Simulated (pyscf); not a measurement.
Single points on ωB97X-D3(BJ)/def2-SVP structures (PySCF, gas phase).

SMILES: [Zr]([AlH2])([Cl])([Cl])[Cl]
```xyz
7

Al    -0.3396    -1.2026     1.3453
Zr    -1.9321     0.0155    -0.5978
Cl    -3.5881    -1.5555    -0.1556
Cl    -0.6003    -0.2469    -2.4820
Cl    -2.1455     2.1574     0.2747
H     -0.4596    -0.7795     2.8767
H      0.6199    -2.4169     0.9667
```
Charge 0, spin multiplicity 1.

Q: How much does it cost (ΔH, 298 K, ωB97M-D3(BJ)/def2-TZVP) to split H₂Al–Zr(Cl)(Cl)–Cl at its Al–Zr bond into AlH₂• + [Cl–Zr(Cl)–Cl]•?

A: Al–Zr to AlH₂• + [Cl–Zr(Cl)–Cl]•: 185.6 kJ/mol. The 7 functionals that were run give +169.0 (M06-2X) to +217.3 kJ/mol (ωB97X-D3(BJ)). The radicals are drawn with the spin at the cut bond; how far it spreads was not checked. Open-shell species with a d-block atom are single-reference here; other states, and whether the spin sits on metal or ligand, were not checked. Elements past Kr carry the def2 core potentials, without spin-orbit coupling.
